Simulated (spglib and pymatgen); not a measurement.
```
FeO
1.0
   -1.60210     1.60210     2.08339
    1.60210    -1.60210     2.08339
    1.60210     1.60210    -2.08339
Fe O
1 1
Direct
  0.00000   0.00000   0.00000
  0.50000   0.50000   0.00000
```

Q: Give the reciprocal lattice vectors (with 2π) and the volume of the Brillouin zone.

A: rows in 1/Å:
```
0.0000  1.9609  1.5079
1.9609  0.0000  1.5079
1.9609  1.9609  0.0000
```

Zone volume 11.60 Å⁻³.

Q: How many irreducible k-points remain of a Γ-centred 14×14×14 mesh, with time reversal?

A: 244 of 2744.

The structure is the DFT-relaxed one (GGA, GGA+U or r2SCAN) of Materials Project entry mp-715262. Worked out with spglib and pymatgen to 0.01 Å.
